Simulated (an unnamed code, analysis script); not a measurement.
# TiAu: how near to magnetism

Is TiAu magnetic, nearly magnetic or plainly paramagnetic? E(M) and M(B) tell.

Calculated with the unnamed code; PBE, PAW set soft_2.

## Step 1: Set-up

Symmetry: Pmma, No. 51, orthorhombic system. The conventional cell has a = 4.615 Å, b = 2.955 Å, c = 4.948 Å, α = 90.00°, β = 90.00°, γ = 90.00°. Ti has 8 Au at 2.83 to 2.90 Å and 4 Ti at 2.91 to 2.96 Å nearest. Nearest to Au lie 8 Ti at 2.83 to 2.90 Å and 4 Au at 2.89 to 2.96 Å. Farther neighbours are not listed.

The cell comes from the Materials Project, a database of computed structures, and the real compound, where it exists, may take another one.

The cell of this run holds 4 atoms, 2 of them with a starting moment; values «a cell» refer to the cell of the run in question.

## Step 2: Starting state

A collinear run comes first: it shows whether moments survive, and how large they are.

File input.yaml:

```yaml
crystal:
  lattice:
    - [4.61507137, 0.0, 0.0]
    - [0.0, 2.9551944, 0.0]
    - [0.0, 0.0, 4.947513]
  atoms:
    - { symbol: Ti, position: [0.25, 0.0, 0.82019051], spin: 1.0 }
    - { symbol: Ti, position: [0.75, 0.0, 0.17980949], spin: 1.0 }
    - { symbol: Au, position: [0.25, 0.5, 0.32411048] }
    - { symbol: Au, position: [0.75, 0.5, 0.67588952] }
magnetization:
  spin_polarized: true
kpoints:
  mp_grid: { grid: [8, 12, 8] }
hamiltonian:
  xc: pbe
scf:
  occupations: { method: fermi_dirac, width: 0.05 }
  max_iter: 120
  convergence: { dr2_threshold: 1.0e-08 }
output:
  write_density: true
  write_potential: true
  elf: true
  volumetric_format: npy
```

Started as:

```sh
$ dft run input.yaml --threads 1 --pin off --max-ram 2560MiB --backend cpu --events-out ev --progress --plain --runs-dir out
```

Numbers of over 12 decimals in the logs are rounded to 6 here.

What it wrote:

```text
Engine: dft, aarch64-unknown-linux-gnu
Pseudopotentials: kind: paw
Pseudopotential: Ti, paw, valence charge 12, recommended cutoff 420 eV (normal), Ti.paw
Pseudopotential: Au, paw, valence charge 19, recommended cutoff 420 eV (normal), Au.paw
Functional definition: PBE
  parameter kappa = 0.804
  parameter beta = 0.066725
  exchange = pbe_x(kappa = kappa, mu = beta*pi^2/3)
  correlation = pbe_c(beta = beta)
Crystal: 4 atoms, lattice volume = 67.476 Å³
Basis set: ecut = 420 eV, 1311 PW (Γ)
Bands: 39, of which v1, the nominal top of the filled ones, is band 31 counted from 1 (30 counted from 0)
Symmetry: 8 space group operations
Space group: Pmma (ITA 51), of the structure as read, at distance tolerance 4.1e-5 Å
Magnetic group: BNS 51.289 (UNI 387), of the structure as read, at distance tolerance 4.1e-5 Å
k-points: 175 of 768
Non-local potential: Ti, projectors of the file, l = 0: 3, l = 1: 2, l = 2: 3, l = 3: 1
Non-local potential: Au, projectors of the file, l = 0: 3, l = 1: 2, l = 2: 2, l = 3: 1
PAW form: soft (Blöchl's): semilocal exchange-correlation on the pseudo side does not see the compensation charge
PAW one-centre angular grid: Ti, 590 points (default); XC on 64 Gauss nodes
PAW one-centre angular grid: Au, 590 points (default); XC on 64 Gauss nodes
Initial density: superposition of atomic densities (chi_scale 0.1, normalization cell, long waves kept (reshape's long-wave potential 0.01 eV rms))
Starting moments: Σ|m| = 2 μB on 2 of 4 sites
Initial wavefunctions: pseudopotential atomic-orbital guess
Functional: x = pbe(κ = 0.804, μ = 0.219515), c = pbe(β = 0.066725)
SCF iter   1: F=—  HF=-31309.694384 eV  |F-HF|=—  |Δ(HF+E_count)|=         —  Δρ=1.60e-1 (↑1.33e-1 ↓1.60e-1)  dr2=1.10e2  dr2_m=6.17e-1  M=0.273 μB ∫|m|=0.505 μB  β_m=0.30  ethr=3.10e-3  ⟨swp⟩=4.1  Hψ=41539  notcnv=0
Mixer restart at iter 1: flushing history
preconditioner: auto → Kerker (q_TF=auto, 2.690 Å⁻¹)  [metal: Δε(μ)=0.003 eV  Ē_g=4.853 eV  σ=0.050 eV  W_gap=0.02  n_scr=20 (ndim 8)  ℏωp=24.8 eV  f_vac=0.000  D(μ)=3.40/eV (n_scr^D=38)]
spin=Collinear: Kerker preconditioning applied to the charge; magnetization (m = ρ↑ − ρ↓) channel mixes plain (no charge-response kernel on spin).
SCF iter   2: F=—  HF=-31302.715705 eV  |F-HF|=—  |Δ(HF+E_count)|=    6.98e0  Δρ=6.58e-2 (↑5.42e-2 ↓6.58e-2)  dr2=2.18e1  dr2_m=1.87e-1  M=0.642 μB ∫|m|=0.721 μB  β_m=0.39  ethr=3.10e-3  ⟨swp⟩=3.1  Hψ=32088  notcnv=0  defer=298
SCF iter   3: F=—  HF=-31299.574566 eV  |F-HF|=—  |Δ(HF+E_count)|=    3.14e0  Δρ=1.95e-2 (↑1.95e-2 ↓1.73e-2)  dr2=1.54e0  dr2_m=1.98e-2  M=1.020 μB ∫|m|=1.036 μB  β_m=0.65  ethr=3.10e-3  ⟨swp⟩=2.9  Hψ=25186  notcnv=0  defer=325
SCF iter   4: F=—  HF=-31299.544152 eV  |F-HF|=—  |Δ(HF+E_count)|=   3.04e-2  Δρ=1.06e-2 (↑7.26e-3 ↓1.06e-2)  dr2=2.48e-1  dr2_m=6.46e-3  M=1.257 μB ∫|m|=1.277 μB  β_m=0.66  ethr=2.48e-3  ⟨swp⟩=2.2  Hψ=29891  notcnv=0  defer=309
SCF iter   5: F=—  HF=-31299.604310 eV  |F-HF|=—  |Δ(HF+E_count)|=   6.02e-2  Δρ=7.57e-3 (↑3.79e-3 ↓7.57e-3)  dr2=5.97e-2  dr2_m=1.35e-2  M=1.427 μB ∫|m|=1.451 μB  β_m=0.83  ethr=4.00e-4  ⟨swp⟩=2.6  Hψ=20243  notcnv=0  defer=315
SCF iter   6: F=—  HF=-31299.613709 eV  |F-HF|=—  |Δ(HF+E_count)|=   9.40e-3  Δρ=5.51e-3 (↑5.51e-3 ↓2.71e-3)  dr2=5.49e-2  dr2_m=3.66e-3  M=1.760 μB ∫|m|=1.794 μB  β_m=0.91  ethr=9.63e-5  ⟨swp⟩=2.5  Hψ=25248  notcnv=0  defer=316
SCF iter   7: F=—  HF=-31299.615900 eV  |F-HF|=—  |Δ(HF+E_count)|=   2.19e-3  Δρ=1.83e-3 (↑1.83e-3 ↓1.08e-3)  dr2=6.18e-3  dr2_m=4.16e-4  M=1.801 μB ∫|m|=1.839 μB  β_m=0.90  ethr=8.85e-5  ⟨swp⟩=2.0  Hψ=18428  notcnv=0  defer=318
SCF iter   8: F=—  HF=-31299.616113 eV  |F-HF|=—  |Δ(HF+E_count)|=   2.13e-4  Δρ=2.94e-4 (↑2.94e-4 ↓2.79e-4)  dr2=2.12e-4  dr2_m=1.95e-5  M=1.815 μB ∫|m|=1.853 μB  β_m=0.95  ethr=9.97e-6  ⟨swp⟩=2.1  Hψ=22376  notcnv=0  defer=319
SCF iter   9: F=—  HF=-31299.616155 eV  |F-HF|=—  |Δ(HF+E_count)|=   4.22e-5  Δρ=1.11e-4 (↑1.11e-4 ↓5.97e-5)  dr2=9.92e-6  dr2_m=2.95e-6  M=1.819 μB ∫|m|=1.858 μB  β_m=0.97  ethr=3.43e-7  ⟨swp⟩=2.0  Hψ=20057  notcnv=0  defer=319
SCF iter  10: F=—  HF=-31299.616160 eV  |F-HF|=—  |Δ(HF+E_count)|=   4.54e-6  Δρ=1.52e-5 (↑1.28e-5 ↓1.52e-5)  dr2=4.38e-7  dr2_m=1.63e-8  M=1.820 μB ∫|m|=1.859 μB  β_m=0.99  ethr=1.60e-8  ⟨swp⟩=2.0  Hψ=21585  notcnv=0  defer=319
SCF iter  11: F=—  HF=-31299.616160 eV  |F-HF|=—  |Δ(HF+E_count)|=   5.04e-8  Δρ=8.47e-6 (↑6.10e-6 ↓8.47e-6)  dr2=4.10e-8  dr2_m=2.22e-8  M=1.820 μB ∫|m|=1.859 μB  β_m=0.91  ethr=7.07e-10  ⟨swp⟩=2.0  Hψ=21973  notcnv=0  defer=319
SCF iter  12: F=—  HF=-31299.616160 eV  |F-HF|=—  |Δ(HF+E_count)|=   4.72e-9  Δρ=1.61e-6 (↑1.61e-6 ↓1.48e-6)  dr2=4.88e-9  dr2_m=6.16e-10  M=1.820 μB ∫|m|=1.859 μB  β_m=0.95  ethr=6.61e-11  ⟨swp⟩=2.0  Hψ=21956  notcnv=0  defer=319
SCF iter  13: F=-31299.616160 eV  HF=-31299.616160 eV  |F-HF|=7.28e-11  |Δ(HF+E_count)|=   2.01e-9  Δρ=5.65e-7 (↑5.65e-7 ↓5.11e-7)  dr2=1.83e-10  dr2_m=1.26e-10  M=1.820 μB ∫|m|=1.859 μB  ethr=7.88e-12  ⟨swp⟩=5.7  Hψ=43622  notcnv=0
SCF 1 converged in 13 iterations: F = -31299.616160 eV  dr2 = 1.83e-10
  greatest PAW one-centre occupation: 1.000 electrons in one spin orbital (limit 2), on the Au atom at site 3 (counted from 0), in its partial waves of l = 0
SCF converged after 13 iterations
Magnetization: 1.8200 μB (31.9100 up, 30.0900 down)
Absolute magnetization: 1.8598 μB (∫|ρ↑−ρ↓|, with the PAW one-centre terms)
Spin contamination: 0.0292 ħ² per cell (⟨S²⟩ above its minimum at these occupations)
Per-site moments (μB) at R_I (Å): [(0.728456, 1.168017), (0.728456, 1.168017), (0.026036, 1.168017), (0.026036, 1.168017)]
Free energy (F): -31299.616160 eV
Harris-Foulkes:  -31299.616160 eV  (|F-HF|=7.28e-11)
Internal energy: -31299.589001 eV  (E = F + TS)
E sigma→0 (E₀):  -31299.602581 eV
Entropy (-TS):   -0.027159 eV (-6.790 meV/atom)
Fermi energy:    17.668977 eV
--- Per-component energies (eV) ---
  E_band       = -773.406849
  E_kinetic    = 1752.276345
  E_local      = -5304.878120  (includes V_loc(G=0)·N_el)
  E_nonlocal   = 158.093822
  E_hartree    = 2239.397604
  E_xc         = -653.875788
  E_vxc        = -798.317189  (∫ρ·V_xc dr)
  E_paw        = -21504.710249  (= ΣΔE_a)
  E_vpaw       = -1059.379420  (= ΣTr[D̂ρ^β])
  E_aug_tail   = 0.003122  (compensation charges beyond the density's cutoff)
  E_ewald      = -7985.895738
  E_smearing   = -0.027159  (= −TS)
  E_closure    = 0.000000  (closes the sum)
  Σ components = -31299.616160   (vs F -31299.616160, Δ=0.00e0)
--- Band table (eV; the first three rows and the last of 350) ---
  k-point 0 ↑: bands = [... 27 lower, 14.8107, 16.2963, 16.9014, 17.1843, 17.2263, 17.2949, 19.0191, 19.4649, ... 4 higher]
  k-point 1 ↑: bands = [... 27 lower, 14.5453, 16.3115, 16.8647, 17.1480, 17.1577, 17.2346, 19.3348, 19.4428, ... 4 higher]
  k-point 2 ↑: bands = [... 27 lower, 14.0086, 16.3127, 16.7861, 17.0063, 17.0589, 17.1728, 19.2185, 19.2604, ... 4 higher]
  k-point 174 ↓: bands = [... 27 lower, 16.3935, 17.7312, 17.7312, 17.8496, 17.8496, 18.9792, 18.9792, 19.9385, ... 4 higher]
```

It took 67 s on 1 thread of Arm Neoverse V2, shared host; peak memory 0.83 GiB.

Spin moment in the atom's sphere by atom:

```
atom  spin moment in the atom's sphere (μB)
 Ti1                                  0.728
 Ti2                                  0.728
 Au3                                  0.026
 Au4                                  0.026
```

Tables count atoms from 1; parts of the log count from 0.

The run ends ferromagnetic, with a net moment of 1.82 μB a cell. Only this order was typed.

Spin density in the bc plane at fractional x = 0.250, with atoms of Ti and Au within 0.2 Å of it.

Ten even steps from '0' (-0.01 e/Å³) to '9' (0.60 e/Å³):
```
000000000000000
210010000001001
654321111112345
987642111124678
987642111124678
753321111112335
320010000001002
000000000000000
000000000000000
000000000000000
000000000000000
000000000000000
000000000000000
000000000000000
000000000000000
000000000000000
000000000000000
000000000000000
000000000000000
000000000000000
000000000000000
000000000000000
000000000000000
000000000000000
000000000000000
```
Columns run along b (3.0 Å), rows up along c (4.9 Å). Atoms in or near the plane, at fractional coordinates: Ti at (0.00, 0.82), Au at (0.50, 0.32).

Valence density in the bc plane at fractional x = 0.250, with atoms of Ti and Au within 0.2 Å of it. It is the smooth field of the valence electrons, not physical close to the nuclei.

Ten even steps from '_' (0 e/Å³) to '@' (15 e/Å³):
```
....________________________..
----..____________________..--
**++--..________________..--++
****==::________________::==**
****==::________________::==**
**++--..________________..--++
----..____________________..--
....________________________..
______________________________
______________________________
______________________________
______________________________
____________........__________
__________..--------..________
________..--++****++--..______
________::==##@@@@##==::______
________::++##@@@@##++::______
________::==**%%%%**==::______
________..--==****==--..______
__________..::----::..________
____________........__________
______________________________
______________________________
______________________________
______________________________
```
Columns run along b (3.0 Å), rows up along c (4.9 Å). Atoms in or near the plane, at fractional coordinates: Ti at (0.00, 0.82), Au at (0.50, 0.32).

ELF in the bc plane at fractional x = 0.250, with atoms of Ti and Au within 0.2 Å of it. It is the smooth field of the valence electrons, not physical close to the nuclei.

Ten even steps from '0' (0.00) to '9' (0.78):
```
765211244211256
888621233212688
358851122115885
016862122126861
016862122126861
357841233214875
888621233212688
765211344311256
321112444421112
001134444443110
112344444444321
223444444444432
333445566554433
333456677665433
333466788766433
233567899876533
233567899876533
233567899876533
333456788765433
333345666654333
333344555544333
334444444444443
222344444444322
111234444443211
321112444421112
```
Columns run along b (3.0 Å), rows up along c (4.9 Å). Atoms in or near the plane, at fractional coordinates: Ti at (0.00, 0.82), Au at (0.50, 0.32).

## Step 3: Denser mesh

Levels at the Fermi energy are partly filled, so moments and energy differences can hang on the k-mesh, and the state is solved again on a denser one.

input.yaml, the sections that differ from step 2:

```yaml
crystal:
  lattice:
    - [4.61507137, 0.0, 0.0]
    - [0.0, 2.9551944, 0.0]
    - [0.0, 0.0, 4.947513]
  atoms:
    - { symbol: Ti, position: [0.25, 0.0, 0.82019051], spin: 0.73 }
    - { symbol: Ti, position: [0.75, 0.0, 0.17980949], spin: 0.73 }
    - { symbol: Au, position: [0.25, 0.5, 0.32411048] }
    - { symbol: Au, position: [0.75, 0.5, 0.67588952] }
kpoints:
  mp_grid: { grid: [9, 13, 8] }
basis:
  ecutwfc: 420.0
checkpoint:
  read: start
  write: ck
  compress: false
  write_wavefunctions: false
  write_every: 100000
# magnetization, hamiltonian, scf: as in step 2
# output: removed
```

Started as:

```sh
$ dft run input.yaml --threads 2 --pin off --max-ram 5120MiB --backend cpu --events-out ev --progress --plain --runs-dir out
```

What it wrote:

```text
[...]
Absolute magnetization: 1.9130 μB (∫|ρ↑−ρ↓|, with the PAW one-centre terms)
[...]
Per-site moments (μB) at R_I (Å): [(0.743499, 1.168017), (0.743499, 1.168017), (0.033447, 1.168017), (0.033447, 1.168017)]
Free energy (F): -31299.617127 eV
[...]
Internal energy: -31299.590609 eV  (E = F + TS)
E sigma→0 (E₀):  -31299.603868 eV
Entropy (-TS):   -0.026517 eV (-6.629 meV/atom)
Fermi energy:    17.682726 eV
[...]
[key lines of the parts left out:]
SCF converged after 7 iterations
Magnetization: 1.8773 μB (31.9387 up, 30.0613 down)
```

Run time: 16 s. Hardware: 2 threads; peak memory 0.81 GiB; 32 s of CPU time.

Spin moment in the atom's sphere by atom:

```
atom  spin moment in the atom's sphere (μB)
 Ti1                                  0.743
 Ti2                                  0.743
 Au3                                  0.033
 Au4                                  0.033
```

The run ends ferromagnetic, with a net moment of 1.88 μB a cell, against 1.82 μB on the first mesh.

## Step 4: Without spin

The state without spin is the zero of E(M).

input.yaml, the sections that differ from step 3:

```yaml
crystal:
  lattice:
    - [4.61507137, 0.0, 0.0]
    - [0.0, 2.9551944, 0.0]
    - [0.0, 0.0, 4.947513]
  atoms:
    - { symbol: Ti, position: [0.25, 0.0, 0.82019051] }
    - { symbol: Ti, position: [0.75, 0.0, 0.17980949] }
    - { symbol: Au, position: [0.25, 0.5, 0.32411048] }
    - { symbol: Au, position: [0.75, 0.5, 0.67588952] }
# kpoints, hamiltonian, scf, basis: as in step 3
# magnetization: removed
# checkpoint: removed
```

Started as:

```sh
$ dft run input.yaml --threads 1 --pin off --max-ram 2560MiB --backend cpu --events-out ev --progress --plain --runs-dir out
```

What it wrote:

```text
[...]
Crystal: 4 atoms, lattice volume = 67.476 Å³
Basis set: ecut = 420 eV, 1311 PW (Γ)
Bands: 36, of which v1, the nominal top of the filled ones, is band 31 counted from 1 (30 counted from 0)
Symmetry: 8 space group operations
[...]
k-points: 175 of 936
[...]
SCF iter   1: F=—  HF=-31299.516533 eV  |F-HF|=—  |Δ(HF+E_count)|=         —  Δρ=5.30e-3  dr2=1.48e-2  ethr=1.77e-3  ⟨swp⟩=3.2  Hψ=18693  notcnv=0
[...]
SCF iter   8: F=-31299.516419 eV  HF=-31299.516419 eV  |F-HF|=3.71e-10  |Δ(HF+E_count)|=  5.49e-10  Δρ=1.41e-6  dr2=8.10e-10  ethr=1.61e-11  ⟨swp⟩=2.0  Hψ=12457  notcnv=0
SCF 1 converged in 8 iterations: F = -31299.516419 eV  dr2 = 8.10e-10
[...]
SCF converged after 8 iterations
Free energy (F): -31299.516419 eV
[...]
Internal energy: -31299.460644 eV  (E = F + TS)
E sigma→0 (E₀):  -31299.488531 eV
Entropy (-TS):   -0.055775 eV (-13.944 meV/atom)
Fermi energy:    17.681524 eV
[...]
```

Run time: 13 s. Hardware: 1 thread; peak memory 0.53 GiB.

The free collinear run lies 101 meV below it.

## Step 5: Without spin, levels printed

input.yaml, as its differences from that of step 4:

```diff
@@ -20 +20,3 @@
   ecutwfc: 420.0
+output:
+  eigenvalues: true
```

What it wrote:

```text
[...]
Crystal: 4 atoms, lattice volume = 67.476 Å³
Basis set: ecut = 420 eV, 1311 PW (Γ)
Bands: 38, of which v1, the nominal top of the filled ones, is band 31 counted from 1 (30 counted from 0)
Symmetry: 8 space group operations
[...]
k-points: 175 of 936
[...]
--- Band table (eV; the first three rows and the last of 175) ---
  k-point 0: bands = [... 27 lower, 14.8551, 16.4325, 17.3347, 17.4440, 17.7097, 17.7167, 19.3980, 19.6306, ... 3 higher]
  k-point 1: bands = [... 27 lower, 14.5927, 16.4371, 17.2759, 17.4075, 17.6725, 17.6825, 19.6181, 19.6267, ... 3 higher]
  k-point 2: bands = [... 27 lower, 14.0420, 16.4291, 17.1760, 17.3278, 17.5789, 17.6171, 19.3441, 19.4468, ... 3 higher]
  k-point 174: bands = [... 27 lower, 16.1196, 17.2764, 17.6306, 17.8426, 17.9316, 18.4161, 18.5237, 19.5944, ... 3 higher]
[key lines of the parts left out:]
SCF converged after 7 iterations
Free energy (F): -31299.516419 eV
Fermi energy:    17.681544 eV
```

Run time: 13 s. Hardware: 1 thread; peak memory 0.54 GiB.

## Step 6: Total moment fixed at 0.333 μB

Two Fermi levels, one a spin, hold the total moment exactly, which reaches states that a free run would leave.

input.yaml, the sections that differ from step 5:

```yaml
crystal:
  lattice:
    - [4.61507137, 0.0, 0.0]
    - [0.0, 2.9551944, 0.0]
    - [0.0, 0.0, 4.947513]
  atoms:
    - { symbol: Ti, position: [0.25, 0.0, 0.82019051], spin: 0.1665 }
    - { symbol: Ti, position: [0.75, 0.0, 0.17980949], spin: 0.1665 }
    - { symbol: Au, position: [0.25, 0.5, 0.32411048] }
    - { symbol: Au, position: [0.75, 0.5, 0.67588952] }
magnetization:
  spin_polarized: true
  initial_magnetization: 0.333
  spin_locking: { lock_magnetization: hard }
# kpoints, hamiltonian, scf, basis: as in step 5
# output: removed
```

What it wrote:

```text
[...]
Crystal: 4 atoms, lattice volume = 67.476 Å³
Basis set: ecut = 420 eV, 1311 PW (Γ)
Bands: 38, of which v1, the nominal top of the filled ones, is band 31 counted from 1 (30 counted from 0)
Symmetry: 8 space group operations
[...]
k-points: 175 of 936
[...]
Starting moments: Σ|m| = 0.333 μB on 2 of 4 sites
[...]
SCF iter   1: F=—  HF=-31307.559834 eV  |F-HF|=—  |Δ(HF+E_count)|=         —  Δρ=1.48e-1 (↑1.48e-1 ↓1.48e-1)  dr2=1.17e2  dr2_m=7.52e-4  M=0.333 μB ∫|m|=0.337 μB  β_m=0.30  ethr=3.10e-3  ⟨swp⟩=3.7  Hψ=40088  notcnv=0
[...]
SCF iter  13: F=-31299.535656 eV  HF=-31299.535656 eV  |F-HF|=0.00e0  |Δ(HF+E_count)|=  2.55e-11  Δρ=3.21e-7 (↑3.21e-7 ↓2.40e-7)  dr2=1.28e-10  dr2_m=8.01e-12  M=0.333 μB ∫|m|=0.549 μB  ethr=5.44e-12  ⟨swp⟩=2.5  Hψ=38590  notcnv=0
SCF 1 converged in 13 iterations: F = -31299.535656 eV  dr2 = 1.28e-10
[...]
SCF converged after 13 iterations
Stability checked in part: among states of this total moment the steps that led to this state did not find it unstable. No probe was made; neither looks for a lower state of another moment (fixed_total_moment; see scf.lower_state_search)
Magnetization: 0.3330 μB (31.1665 up, 30.8335 down)
Absolute magnetization: 0.5640 μB (∫|ρ↑−ρ↓|, with the PAW one-centre terms)
[...]
Per-site moments (μB) at R_I (Å): [(0.154286, 1.168017), (0.154286, 1.168017), (-0.00745156, 1.168017), (-0.00745156, 1.168017)]
Free energy (F): -31299.535656 eV
[...]
Internal energy: -31299.495522 eV  (E = F + TS)
E sigma→0 (E₀):  -31299.515589 eV
Entropy (-TS):   -0.040134 eV (-10.033 meV/atom)
Fermi energy:    17.684020 (↑ 17.621044, ↓ 17.746995) eV
[...]
```

Elapsed: 59 s, on 1 thread; peak memory 0.81 GiB.

The energy is -19.2 meV from the state without spin, and the largest site carries 0.154 μB.

## Step 7: Total moment fixed at 0.667 μB

input.yaml, the sections that differ from step 6:

```yaml
crystal:
  lattice:
    - [4.61507137, 0.0, 0.0]
    - [0.0, 2.9551944, 0.0]
    - [0.0, 0.0, 4.947513]
  atoms:
    - { symbol: Ti, position: [0.25, 0.0, 0.82019051], spin: 0.3335 }
    - { symbol: Ti, position: [0.75, 0.0, 0.17980949], spin: 0.3335 }
    - { symbol: Au, position: [0.25, 0.5, 0.32411048] }
    - { symbol: Au, position: [0.75, 0.5, 0.67588952] }
magnetization:
  spin_polarized: true
  initial_magnetization: 0.667
  spin_locking: { lock_magnetization: hard }
# kpoints, hamiltonian, scf, basis: as in step 6
```

What it wrote:

```text
[...]
Crystal: 4 atoms, lattice volume = 67.476 Å³
Basis set: ecut = 420 eV, 1311 PW (Γ)
Bands: 38, of which v1, the nominal top of the filled ones, is band 31 counted from 1 (30 counted from 0)
Symmetry: 8 space group operations
[...]
k-points: 175 of 936
[...]
Starting moments: Σ|m| = 0.667 μB on 2 of 4 sites
[...]
Absolute magnetization: 0.7507 μB (∫|ρ↑−ρ↓|, with the PAW one-centre terms)
[...]
Per-site moments (μB) at R_I (Å): [(0.287310, 1.168017), (0.287310, 1.168017), (-0.00216937, 1.168017), (-0.00216937, 1.168017)]
Free energy (F): -31299.557676 eV
[...]
Internal energy: -31299.521850 eV  (E = F + TS)
E sigma→0 (E₀):  -31299.539763 eV
Entropy (-TS):   -0.035826 eV (-8.956 meV/atom)
Fermi energy:    17.687722 (↑ 17.621081, ↓ 17.754363) eV
[...]
[key lines of the parts left out:]
SCF converged after 12 iterations
Magnetization: 0.6670 μB (31.3335 up, 30.6665 down)
```

It took 55 s on 1 thread; peak memory 0.81 GiB.

The energy is -41.3 meV from the state without spin, and the largest site carries 0.287 μB.

(Continued in part 2 of 2.)

[Logs and program files are shortened in this print: banners, set-up blocks, solver, clock and traceback lines can be left out without a mark of their own.]

[Logs are printed without paths, hosts, clocks, repeated set-up lines and the standing remarks that a program may print on its own settings, such as how far it seeks lower states.]

[Hosts, paths, dates, database ids (printed as entryN), source tags and the programs' standing remarks are cut or masked in the printed files.]
